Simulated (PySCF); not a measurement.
Gas-phase reaction: CH₃SiH₂ + C₄H₆ (butadiene) ⇌ (CH₃)₃Si + 2 CH

Method: PySCF energies (xtb for GFN2) plus ideal-gas RRHO corrections (1 bar). † marks an energy on the PBE0/def2-TZVP geometry and frequencies; other levels use their own. 6-31G* has spherical d functions here. Open shells (unrestricted): CH₃SiH₂ (multiplicity 2), (CH₃)₃Si (multiplicity 2), CH (multiplicity 2); the rest are closed-shell singlets. GFN2 has no spin-polarisation term. Spin-orbit splitting is ignored; it lowers the true energy and changes the entropy of CH. B3LYP is the form with VWN-RPA correlation. CH₃SiH₂, (CH₃)₃Si: computed as isolated molecules; such fragments, hydroxides, amides, oligomers or adducts are transient or little studied in the gas. Warning, spin contamination: CH (B3LYP/def2-TZVP†, BLYP/def2-TZVP†, M06-2X/def2-TZVP†, PBE0/def2-QZVP†, PBE0/def2-SVP†, PBE0/def2-TZVP, LDA/def2-TZVP†, ωB97M-V/def2-TZVP†, ωB97X-V/def2-TZVP†).

| level | ΔH°(298 K), kJ |
|---|---|
| B3LYP/6-31G* | 980 |
| B3LYP/def2-TZVP† | 966 |
| BLYP/def2-TZVP† | [?] |
| GFN2-xTB | 1233 |
| M06-2X/def2-TZVP† | [?] |
| PBE0/def2-QZVP† | 984 |
| PBE0/def2-SVP† | [?] |
| PBE0/def2-TZVP | 986 |
| LDA/def2-TZVP† | 1148 |
| ωB97M-V/def2-TZVP† | 960 |
| ωB97X-V/def2-TZVP† | [?] |

Question: Some entries are withheld; supply them.

Answer: 
- BLYP/def2-TZVP†, ΔH°(298 K), kJ: 974
- M06-2X/def2-TZVP†, ΔH°(298 K), kJ: 968
- PBE0/def2-SVP†, ΔH°(298 K), kJ: 1014
- ωB97X-V/def2-TZVP†, ΔH°(298 K), kJ: 954
